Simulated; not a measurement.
Job for the program: U-B3LYP/cc-pVTZ on CH6GeO (SMILES [CH3][GeH2][OH]), a point of a bond scan (R = 0.962 Å).

Input for the program:
```yaml
crystal:
  periodic: [false, false, false]
  atoms:
    - {symbol: Ge, position_ang: [-0.09613981, 0.34000027, 0.08423690]}
    - {symbol: C, position_ang: [1.65913605, -0.52982776, 0.11738673]}
    - {symbol: O, position_ang: [-1.33293582, -0.80132518, -0.55358227]}
    - {symbol: H, position_ang: [-0.14480260, 1.51236936, -0.90726251]}
    - {symbol: H, position_ang: [-0.51197680, 0.79413728, 1.50267661]}
    - {symbol: H, position_ang: [1.64843342, -1.37892708, 0.80094309]}
    - {symbol: H, position_ang: [2.42394875, 0.17363483, 0.44922250]}
    - {symbol: H, position_ang: [1.91366738, -0.88400658, -0.88097738]}
    - {symbol: H, position_ang: [-1.54412608, -1.50764837, 0.06415445]}
basis:
  gaussian:
    orbitals: cc-pVTZ
hamiltonian:
  xc: {name: B3LYP}
magnetization: {spin_polarized: true, initial_magnetization: 0}
```

Output:

```
WARN dft: RAYON_NUM_THREADS=1 ignored (pool sized by the plan → 1); use --threads N
Functional definition: B3LYP
integrals: 0.10 GiB planned
1105 factors; their error is unknown
mean field: 1.20 GiB planned
mean field evaluation 1: about -59693.9060 eV, gradient 5.4e1 eV
mean field evaluation 2: about -59674.7677 eV, gradient 8.6e1 eV
mean field evaluation 4: about -59704.3194 eV, gradient 5.3e0 eV
mean field evaluation 8: about -59704.4439 eV, gradient 2.0e-2 eV
mean field evaluation 16: about -59704.6000 eV, gradient 1.2e-5 eV
mean field -59704.59996170 eV, -2194.1035793612 hartree, gradient 1.3e-5 eV, S^2 0.000000; 0 other end points of the search recorded, 0 dependent functions left out
reference -59704.60020852 eV, -2194.1035884316 hartree; 26, 26 occupied and 161, 161 virtual orbitals, 1105 factors
Total energy: -59704.60020852 eV, -2194.1035884316 hartree
```

The run converged.

Cost: very roughly 13 core-seconds.
